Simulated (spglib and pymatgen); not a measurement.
## K3Na(SO4)2 in P-3m1

Space group P-3m1 (No. 164); a = b = 5.7654 Å, c = 7.4123 Å, α = β = 90.00°, γ = 120.00°

| atom | site | symmetry | x | y | z |
|---|---|---|---|---|---|
| K | 2d | 3m. | 0.3333 | 0.6667 | 0.1763 |
| K | 1b | -3m. | 0.0000 | 0.0000 | 0.5000 |
| Na | 1a | -3m. | 0.0000 | 0.0000 | 0.0000 |
| S | 2d | 3m. | 0.6667 | 0.3333 | 0.2683 |
| O | 6i | .m. | 0.3848 | 0.1924 | 0.1972 |
| O | 2d | 3m. | 0.6667 | 0.3333 | 0.4670 |

**Question.** Do the factor-group analysis of the Γ-point phonons.

**Answer.** Point group -3m, 14 atoms in the primitive cell, 42 modes. Γ = 5A1g + A2g + 6Eg + A1u + 7A2u + 8Eu. Acoustic: A2u + Eu. IR active: 6A2u + 7Eu. Raman active: 5A1g + 6Eg. Silent: A2g + A1u. (Labels as in phonopy's character tables, standard setting.)…

Structure: Materials Project mp-22457, relaxed with DFT. Worked out with spglib and pymatgen to 0.01 Å.
